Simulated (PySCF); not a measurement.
Si(Me)(SiH3) (CH₆Si₂), SMILES [Si](C)[SiH3] (connectivity only; charge and spin as stated), neutral, multiplicity 1. Geometry: ωB97X-D3(BJ)/def2-SVP.

Level of theory: PySCF 2.14.0 with ωB97X-D3(BJ)/def2-SVP.

Harmonic wavenumbers (cm⁻¹): 85, 129, 173, 356, 430, 516, 550, 691, 815, 884, 942, 957, 1259, 1407, 1446, 2196, 2212, 2239, 3023, 3120, 3169. Rotational constants (GHz): 12.40, 3.828, 3.085; symmetry number 1.

Work out the zero-point energy and the ideal-gas rigid-rotor harmonic-oscillator thermochemistry at 298.15 K and 1 atm.

ZPE = ½ Σ hcν = ½ × 26599 cm⁻¹ = 38.03 kcal/mol. H − E(el) = 42.56 kcal/mol. Entropy in cal/(mol K): translation 38.83, rotation 25.20, vibration 13.25, total 77.27. G − E(el) = 19.52 kcal/mol. Cp = 22.28 cal/(mol K). Modes under 150 cm⁻¹ make the vibrational entropy uncertain.
